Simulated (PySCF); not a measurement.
Gas-phase reaction: GeH₂ + 4 OH → Ge(OH)₄ + H₂

Computed with PySCF and rigid-rotor harmonic-oscillator thermochemistry at 1 bar. † marks an energy on the PBE0/def2-TZVP geometry and frequencies. CCSD(T) freezes the core. Open shells (unrestricted): OH (multiplicity 2); the rest are closed-shell singlets. Spin-orbit splitting is ignored; it lowers the true energy and changes the entropy of OH. Ge: all electrons, no relativistic terms. GeH₂, Ge(OH)₄: computed as isolated molecules; such fragments, hydroxides, amides, oligomers or adducts are transient or little studied in the gas. CCSD(T) isn't extrapolated to the basis-set limit.

BLYP/def2-TZVP† gives ΔH°(298 K) = -1318 kJ.

**Question.** What do CCSD(T)/def2-TZVPP†, CCSD(T)/def2-SVP†, LDA/def2-TZVP† give?

**Answer.** CCSD(T)/def2-TZVPP†: -1392 kJ; CCSD(T)/def2-SVP†: -1315 kJ; LDA/def2-TZVP†: -1674 kJ. For scale, ΔH°(298 K) is -1318 kJ at this level, -1390 kJ at ωB97M-V/def2-TZVP†, and runs from -1751 to -884 kJ over the 20 levels computed.
